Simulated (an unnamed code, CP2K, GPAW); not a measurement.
## ZrAg2 (P1, 3 atoms in the cell) computed with different codes at matched settings

Self-consistent single point.

```
CELL_PARAMETERS angstrom
     -1.77167     1.77167     4.50492
      1.77167    -1.77167     4.50492
      1.77167     1.77167    -4.50492
ATOMIC_POSITIONS crystal
  Zr 0.97749 0.00404 0.98575
  Ag 0.67310 0.67608 0.01314
  Ag 0.34941 0.31988 0.00111
```

All programs got the same cell, k-point mesh and kind of occupations (in the unnamed code's words: kpoints.mp_grid.grid = 6 6 7; scf.occupations.method = gaussian; scf.occupations.width = 0.1 eV); potentials, basis and cutoffs are each program's usual ones.

| code | model | pressure (GPa) | largest force (eV/Å) | cutoff |
|---|---|---|---|---|
| CP2K | LDA (Pade form), GPW, DZVP-MOLOPT-SR-GTH basis, GTH-PADE potentials (GTH_POTENTIALS) | -5.89 | 0.697 | grid 500 Ry |
| unnamed code | LDA (PW92), PAW files made with PBE | -6.71 | 0.692 | 420 eV |
| GPAW | LDA (Perdew-Wang 92), GPAW PAW datasets LDA (gpaw-data 1.0.1) | -7.05 | 0.673 | 600 eV |

Size of the force on each atom (eV/Å): Sizes of forces hide their directions.

```tsv
code	Zr1	Ag2	Ag3
CP2K	0.581	0.330	0.697
unnamed code	0.567	0.339	0.692
GPAW	0.551	0.328	0.673
```

The spread over the programs that give each value: pressure within 1.16 GPa; largest force within 0.024 eV/Å.

The starting cell comes from a database of computed structures (which also holds hypothetical and non-ambient phases and stackings), without a prior relaxation at this level. Its atoms were displaced at random from the sites of space group no. 139. On the unnamed code's run: In the base run, with a pressure of about -7 GPa the cell is away from its equilibrium volume at this level.

Q: Why do the programs differ, and what cannot be compared?

A: Differences of this kind can come from the potentials, where these differ, and from what each basis and cutoff leave unconverged. The valence holds different numbers of electrons (CP2K 34, the unnamed code 50, GPAW 46). The zero of total energies and Fermi levels follows the potentials and each program's conventions, so they are not compared here. CP2K uses small atom-centred bases, whose incompleteness enters pressures, forces and empty levels differently from a plane-wave cutoff. The unnamed code's pressure is given at a fixed set of plane waves, as the other plane-wave codes print theirs; with its correction for the finite basis it is -6.68 GPa.

Left out of this page: Quantum ESPRESSO and ABINIT (stopped by limits of time or memory).

Keys are those of the unnamed code.
